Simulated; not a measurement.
Worked example: self-consistent single point of Ga (Cm, 4 atoms in the cell) in the unnamed code.

Computed with PBEsol, default PAW files made with PBE (plane waves; the unnamed code).

```xyz
4
Lattice="2.2487 -3.8108 0.0000 2.2487 3.8108 0.0000 0.0000 0.0000 4.5073" Properties=species:S:1:pos:R:3 pbc="T T T"
Ga     2.2487     2.6302     4.1923
Ga     2.2487     1.1806     1.8886
Ga     2.2487    -1.1806     2.6188
Ga     2.2487    -2.6302     0.3651
```

Reference input (self-consistent single point, DFT, PBEsol, plane waves, default PAW files made with PBE): basis.ecutwfc = 420 eV; kpoints.mp_grid.grid = 7 7 5; hamiltonian.xc = pbesol; hamiltonian.pseudopotentials = {kind: paw} (the program's default PAW files); scf.occupations.method = gaussian; scf.occupations.width = 0.1 eV. This run's input differs from it in these lines:

Input for the unnamed code:
```diff
@@ -14,3 +14,3 @@
   mp_grid:
-    grid: [7, 7, 5]
+    grid: [14, 14, 12]
 hamiltonian:
@@ -22,3 +22,3 @@
     method: gaussian
-    width: 0.1
+    width: 0.3
 output:
```

Output (repeated stretches shortened):

```
SCF iter   1: F=—  HF=-14972.819699 eV  |F-HF|=—  |Δ(HF+E_count)|=         —  Δρ=2.04e-3  dr2=3.05e-3  ethr=1.77e-3  ⟨swp⟩=5.0  Hψ=70464  notcnv=0
all-band conjugate gradients solve this SCF's bands
preconditioner: auto → Kerker (q_TF=auto, 2.554 Å⁻¹)
SCF iter   2: F=—  HF=-14972.815819 eV  |F-HF|=—  |Δ(HF+E_count)|=   3.88e-3  Δρ=1.22e-3  dr2=1.25e-3  ethr=5.87e-6  ⟨swp⟩=2.0  Hψ=41851  notcnv=0
   [... lines left out ...]
SCF iter   5: F=—  HF=-14972.815602 eV  |F-HF|=—  |Δ(HF+E_count)|=   1.58e-5  Δρ=2.38e-4  dr2=2.05e-5  ethr=9.92e-8  ⟨swp⟩=2.0  Hψ=36659  notcnv=0
SCF iter   6: F=—  HF=-14972.815591 eV  |F-HF|=—  |Δ(HF+E_count)|=   1.07e-5  Δρ=6.21e-5  dr2=1.78e-6  ethr=3.95e-8  ⟨swp⟩=2.0  Hψ=32752  notcnv=0
SCF iter   7: F=—  HF=-14972.815590 eV  |F-HF|=—  |Δ(HF+E_count)|=   1.19e-6  Δρ=2.38e-5  dr2=2.15e-7  ethr=3.43e-9  ⟨swp⟩=2.0  Hψ=36630  notcnv=0
SCF iter   8: F=-14972.815590 eV  HF=-14972.815590 eV  |F-HF|=1.32e-7  |Δ(HF+E_count)|=   1.40e-8  Δρ=1.50e-5  dr2=8.21e-8  ethr=1.92e-10  ⟨swp⟩=6.3  Hψ=83216  notcnv=0
SCF 1 converged in 8 iterations: F = -14972.815590 eV  dr2 = 8.21e-8
Free energy (F): -14972.815590 eV
Internal energy: -14972.779271 eV  (E = F + TS)
E sigma→0 (E₀):  -14972.797430 eV
Entropy (-TS):   -0.036319 eV (-9.080 meV/atom)
Fermi energy:    9.094114 eV
--- Forces (eV/Å), atoms counted from 1 ---
  atom   1  Ga    -0.00000000    -0.19933649    -0.25306117
  atom   2  Ga     0.00000000     0.13727840     0.10687719
  atom   3  Ga    -0.00000000    -0.14640917     0.09485909
  atom   4  Ga     0.00000000     0.20846820     0.05132527
--- Stress (GPa, compression-positive) ---
       -1.086622       0.000000      -0.000000
        0.000000       0.141661      -0.223229
       -0.000000      -0.223229      -1.082577
  P = ⅓ Tr σ = -0.6758 GPa (-6.758 kbar)
  The stress holds the Pulay correction. Without it, at fixed plane waves, as pw.x and ABINIT print it: P = -0.7149 GPa
```

The run converged in 8 iterations. Against the reference run the free energy goes down by 5.6 meV/atom, the pressure hardly changes (-0.73 to -0.68 GPa) and the largest force goes from 0.303 to 0.322 eV/Å.

The starting cell has typed, rounded lattice constants, without a prior relaxation at this level. Its lattice was rescaled by up to half a per cent. One atom was moved a little off its site on purpose. The unnamed code's pressure includes its estimate of the finite-basis (Pulay) stress.

Cost on one core of a shared machine: roughly 80 s.
